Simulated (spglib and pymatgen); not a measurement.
Space group Fm-3m (No. 225); a = 10.4897 Å, b = 10.4897 Å, c = 10.4897 Å, α = 90.00°, β = 90.00°, γ = 90.00°

| atom | site | symmetry | x | y | z |
|---|---|---|---|---|---|
| Ni | 48h | m.m2 | 0.0000 | 0.1680 | 0.1680 |
| Ni | 32f | .3m | 0.3843 | 0.3843 | 0.3843 |
| Ni | 4a | m-3m | 0.0000 | 0.0000 | 0.0000 |
| B | 24e | 4m.m | 0.0000 | 0.0000 | 0.2719 |
| Sb | 8c | -43m | 0.2500 | 0.2500 | 0.2500 |

**Question.** How many optical modes are there at Γ, of which symmetry, and which show in IR and Raman spectra?

**Answer.** Point group m-3m, 29 atoms in the primitive cell, 87 modes. Γ = 3A1g + A2g + 4Eg + 4T1g + 6T2g + 2A2u + 2Eu + 9T1u + 4T2u. Acoustic: T1u. IR active: 8T1u. Raman active: 3A1g + 4Eg + 6T2g. Silent: A2g + 4T1g + 2A2u + 2Eu + 4T2u. (Labels as in phonopy's character tables, standard setting.)

Structure: Materials Project mp-10123, relaxed with DFT. By spglib and pymatgen, symprec 0.01 Å.
